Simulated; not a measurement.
Troubleshooting the program: a failed run on Sr2Mg (C2/m, 6 atoms in the cell). The aim is a self-consistent single point with DFT, PBEsol, plane waves, default PAW files made with PBE.

Cell that was meant: a = 7.4246 Å, b = 7.4246 Å, c = 9.6533 Å, α = 110.10°, β = 110.10°, γ = 31.35°.

Part of the input:

Input for the program:
```yaml
    - { symbol: Sr, position_ang: [12.839587, 0.000000, 2.588392] }
    - { symbol: Mg, position_ang: [7.835908, 0.000000, 4.842785] }
    - { symbol: Mg, position_ang: [3.015035, 0.000000, 4.174430] }
basis:
  ecutwfc: 60
kpoints:
  mp_grid: { grid: [6, 6, 3] }
hamiltonian:
```

The program printed (abridged):

```
SCF iter   1: F=—  HF=-17026.593899 eV  |F-HF|=—  |Δ(HF+E_count)|=         —  Δρ=6.85e-1  dr2=9.23e2  ethr=1.77e-3  ⟨swp⟩=9.4  Hψ=6287  notcnv=0
all-band conjugate gradients solve this SCF's bands
preconditioner: auto → LDOS
SCF iter   2: F=—  HF=-16344.503455 eV  |F-HF|=—  |Δ(HF+E_count)|=    6.82e2  S|Δr|=    0.00e0  Δρ=5.37e-2  dr2=1.53e1  ethr=1.77e-3  ⟨swp⟩=7.9  Hψ=7030  notcnv=0  defer=7
   [... lines left out ...]
SCF iter   8: F=—  HF=-16344.486590 eV  |F-HF|=—  |Δ(HF+E_count)|=   2.86e-2  S|Δr|=    0.00e0  Δρ=3.55e-5  dr2=4.16e-6  ethr=6.21e-8  ⟨swp⟩=2.4  Hψ=2233  notcnv=0  defer=19
SCF iter   9: F=—  HF=-16344.486590 eV  |F-HF|=—  |Δ(HF+E_count)|=   2.59e-7  S|Δr|=    0.00e0  Δρ=1.17e-5  dr2=1.05e-6  ethr=6.94e-9  ⟨swp⟩=2.4  Hψ=1880  notcnv=0  defer=19
SCF iter  10: F=-16344.486590 eV  HF=-16344.486590 eV  |F-HF|=5.33e-9  |Δ(HF+E_count)|=   1.81e-8  S|Δr|=    0.00e0  Δρ=2.19e-6  dr2=1.89e-8  ethr=1.67e-10  ⟨swp⟩=11.9  Hψ=6200  notcnv=0
Error: refused after 10 iterations: one_centre_occupation = 2.43e0 (threshold 2.00e0); read on the Mg atom at site 5 (counted from 0), in its partial waves of l = 1. The loop had accepted its state. The figure is how many electrons the atom's PAW partial-wave expansion lays in one spin orbital inside its sphere. Of a state that the partial waves describe, at an atom whose sphere does not reach far into another's, it is at most what a level can hold: about one, and more with the corrected tetrahedra; the threshold leaves room over one. Most likely the run has filled a ghost state, a level that the dataset's projectors bind and the atom lacks (a dataset that is sound under one [...]
```

Problem. What caused this, and what should be changed?

Solution. The fault is this: a cutoff meant in Ry typed as a bare number, read as eV. A bare number is read in the key's own unit, and eV, Ry (13.6 eV) and Ha (27.2 eV) lie far apart, so the setting ends up far from the one that was meant. To fix it, convert the value to the unit that the key expects. The run ended without a result after 10 iterations.

An input that runs soundly differs in these lines (not the only fix; some lines may just follow from the change or write a value another way):
```diff
-basis:
-  ecutwfc: 60
```

With that input, the run converged in 8 iterations: free energy E − TS (on the zero of these files) -17792.9598 eV; Fermi level (on the code's own zero) 5.11 eV; pressure -0.77 GPa; largest force (vector length) 0.071 eV/Å (DFT, PBEsol, plane waves, default PAW files made with PBE).

On the sound input: the starting cell comes from a database of computed structures (which also holds hypothetical and non-ambient phases and stackings), without a prior relaxation at this level. Its lattice was rescaled by a random factor within 2.5 % of one. The program's pressure includes its estimate of the finite-basis (Pulay) stress.
